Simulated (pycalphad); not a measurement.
Phase fractions of Al-8.64Mn-0.23Mg (at.%)

CALPHAD calculation (pycalphad, COST 507 light-alloy database (1999)), 1 atm. The database dates from 1999; later assessments differ in places, in temperatures and in the compounds included. Amounts are mole fractions of atoms. Kinetics are ignored, which matters at the lower temperatures.

```tsv
T (K)	LIQUID	AL4MN	AL6MN	FCC_A1	AL12MN	ALMG_BETA
1150	1.000	-	-	-	-	-
1100	0.803	0.197	-	-	-	-
1050	0.707	0.293	-	-	-	-
1000	0.651	0.349	-	-	-	-
950	0.437	-	0.563	-	-	-
900	-	-	0.590	0.410	-	-
850	-	-	0.596	0.404	-	-
800	-	-	0.600	0.400	-	-
750	-	-	0.603	0.397	-	-
700	-	-	0.552	0.352	0.097	-
650	-	-	0.428	0.244	0.328	-
600	-	-	0.356	0.182	0.463	-
550	-	-	0.307	0.140	0.554	-
500	-	-	0.270	0.109	0.621	-
450	-	-	0.242	0.085	0.673	-
400	-	-	0.151	-	0.843	0.006
350	-	-	0.151	-	0.843	0.006
```

Database names, with the compositions (at.%) that they take in these runs: AL4MN: Al 80 Mn 20; AL6MN: Al 86 Mn 14; AL12MN: Al 92 Mn 8; ALMG_BETA: Al 61 Mg 39. FCC_A1 is fcc.
